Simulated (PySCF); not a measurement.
Gas-phase reaction: Zn(OH)2 + F2O + H2O ⇌ ZnF2 + 2 H2O2

Method: PySCF energies plus ideal-gas RRHO corrections (1 bar). S°(298 K) at PBE0/def2-TZVP differs from the NASA 1993 table for H2O2 (-8 J/mol/K); whether the harmonic model or the table's entry is off was not settled. † marks an energy on the PBE0/def2-TZVP geometry and frequencies; other levels use their own. CCSD(T) freezes the core. 6-31G* has spherical d functions here. All species are closed-shell singlets. B3LYP is the form with VWN-RPA correlation. Zn: all electrons, no relativistic terms. No R ln 2 is added for the mirror-image form of Zn(OH)2, H2O2. Zn(OH)2: computed as isolated molecules; such fragments, hydroxides, amides, oligomers or adducts are transient or little studied in the gas. CCSD(T) isn't extrapolated to the basis-set limit; its ΔH°(298 K) is -198.6 kJ in def2-SVP and -163.2 kJ in def2-TZVPP. The harmonic model lacks anharmonicity and excited electronic states, which grow with temperature; levels with a mode under 35 cm⁻¹ are left out. Internal rotation in H2O2 is treated as a harmonic vibration of one conformer, which makes the entropy rough.

ΔH° and ΔS° at 298 K: B3LYP/def2-TZVP† -165 kJ, -14 J/K; CCSD(T)/def2-SVP† -199 kJ, -14 J/K; HF/6-31G* -233 kJ, -14 J/K; PBE/def2-TZVP† -140 kJ, -14 J/K.

With the heat capacities included, give log10 K (1 bar) at 500, 1000, 1400, 2000, 2500 K from B3LYP/def2-TZVP†, CCSD(T)/def2-SVP†, HF/6-31G*, PBE/def2-TZVP†.


```csv
T (K),B3LYP/def2-TZVP†,CCSD(T)/def2-SVP†,HF/6-31G*,PBE/def2-TZVP†
500,16.4,20.0,23.6,13.8
1000,7.7,9.5,11.2,6.4
1400,5.2,6.4,7.7,4.3
2000,3.3,4.2,5.0,2.7
2500,2.4,3.2,3.8,1.9
```
